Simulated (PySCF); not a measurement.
Gas-phase reaction: 2 HCOOH ⇌ 2 O2 + C2H4

Method: PySCF energies plus ideal-gas RRHO corrections (1 bar). 'Table' is the NASA 1993 thermochemical table (part measured, part estimated). † marks an energy on the PBE0/def2-TZVP geometry and frequencies. MP2 and CCSD(T) freeze the core. Open shells (unrestricted): O2 (multiplicity 3); the rest are closed-shell singlets. MP2 isn't extrapolated to the basis-set limit. CCSD(T) isn't extrapolated to the basis-set limit.

```csv
level,"ΔH°(298 K), kJ"
table,809.6
BLYP/def2-TZVP†,732.8
CCSD(T)/def2-TZVPP†,[?]
MP2/def2-TZVPP†,[?]
r2SCAN/def2-TZVP†,[?]
LDA/def2-TZVP†,866.6
ωB97M-V/def2-TZVP†,792.7
```

Fill in the missing entries.


- CCSD(T)/def2-TZVPP†, ΔH°(298 K), kJ: 792.3
- MP2/def2-TZVPP†, ΔH°(298 K), kJ: 838.5
- r2SCAN/def2-TZVP†, ΔH°(298 K), kJ: 749.5
